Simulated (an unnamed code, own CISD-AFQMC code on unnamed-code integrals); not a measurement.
H3Al2, SMILES `[AlH-][AlH2]` (triplet; the order of the spin states depends on the level) (charge -1, multiplicity 3). This triplet lies 0.13 eV above the relaxed singlet at the level frozen-core CCSD(T)/aug-cc-pVTZ // B3LYP-D3(BJ)/def2-TZVPD (unnamed code); other levels give the other order.

Cartesian coordinates (Å):
```xyz
5

Al     1.5906    -0.6015     0.1024
Al    -0.8516    -0.0751     0.0081
H      2.7842     0.5061    -0.0671
H     -1.9918    -1.2119     0.1819
H     -1.5314     1.3824    -0.2253
```
Charge -1, spin multiplicity 3.

Frozen-core correlation energies in aug-cc-pVDZ at a geometry from B3LYP-D3(BJ)/def2-TZVPD, on an HF energy of -485.55238 Ha (<S^2> = 2.02). Wave-function levels are from the unnamed code, the walk from an own CISD-AFQMC code on the unnamed code integrals (time step 0.005/Ha, trial state from CCSD amplitudes, largest double 0.03).

```tsv
level	correlation energy (mHa)
MP2	-134.1
CCSD	-173.4
CCSD(T)	-178.9
```

**Question.** What correlation energy does phaseless AFQMC give, and where does it lie among these levels?

**Answer.** -180.3 ± 0.2 mHa (one standard error). AFQMC minus each level: MP2 -46.1 mHa, CCSD -6.8 mHa, CCSD(T) -1.3 mHa.
